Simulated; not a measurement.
The molecule CoH, multiplicity 3 (the spin of the measured ground state). No spin–orbit coupling. Co is treated without relativity.

D_e counts from the fitted minimum to each atom's lowest state at the same level, without counterpoise.

Correlated levels freeze the inner cores; with def2 sets outer-core shells near the valence are correlated too.

Codes used: unnamed code (Gaussian orbitals). Values without a source in brackets are computed.

Question: What bond energy D_e does r2SCAN/def2-TZVPP give?

Answer: 2.70 eV

Question: Give the bond energy D_e at the level SVWN5/def2-TZVPP.

Answer: 3.17 eV

Question: Estimate the bond energy D_e that CCSD(T)/def2-TZVPP returns for this input.

Answer: 2.13 eV

The program is a code for electronic structure.
